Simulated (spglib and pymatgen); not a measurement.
## EuPPd: one structure

```yaml
crystal:
  lattice:
    - [4.14334, 0.00000, 0.00000]
    - [-2.07167, 3.58824, 0.00000]
    - [0.00000, 0.00000, 8.38383]
  atoms:
    - { symbol: Eu, position: [0.00000, 0.00000, 0.50000] }
    - { symbol: Eu, position: [0.00000, 0.00000, 0.00000] }
    - { symbol: P, position: [0.66667, 0.33333, 0.25000] }
    - { symbol: P, position: [0.33333, 0.66667, 0.75000] }
    - { symbol: Pd, position: [0.33333, 0.66667, 0.25000] }
    - { symbol: Pd, position: [0.66667, 0.33333, 0.75000] }
```

Q: Give the reciprocal lattice vectors (with 2π) and the volume of the Brillouin zone.

A: rows in 1/Å:
```
1.5165  0.8755  0.0000
0.0000  1.7511  0.0000
0.0000  0.0000  0.7494
```

Zone volume 1.990 Å⁻³.

Q: Reduce the Γ-centred 12×12×4 Monkhorst–Pack mesh by symmetry and time reversal: how many points are left?

A: 57 of 576.

Coordinates from mp-20706 of the Materials Project (computed, not measured). (spglib and pymatgen; tolerance 0.01 Å.)
